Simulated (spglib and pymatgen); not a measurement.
Space group I4₁/a, origin choice 1 (No. 88); a = b = 5.2560 Å, c = 11.3487 Å, α = β = γ = 90.00°

```csv
atom,site,symmetry,x,y,z
Ca,4b,-4..,0.0000,0.0000,0.5000
W,4a,-4..,0.0000,0.0000,0.0000
O,16f,1,0.2417,0.1546,0.0864
```

Task: With the formal charges Ca +2, W +6, O -2, give the electrostatic site potentials and the Ewald energy per formula unit.

Result: Ewald energy -304.90 eV per CaWO4 (-29418 kJ/mol). Potentials: Ca (4b) -24.92 V, W (4a) -59.12 V, O (16f) 25.66 V (zero of potential: the cell average). This is the point-charge term alone, without repulsion, polarisation or covalency.

The structure is the DFT-relaxed one (GGA, GGA+U or r2SCAN) of Materials Project entry mp-19426. Worked out with spglib and pymatgen to 0.01 Å.
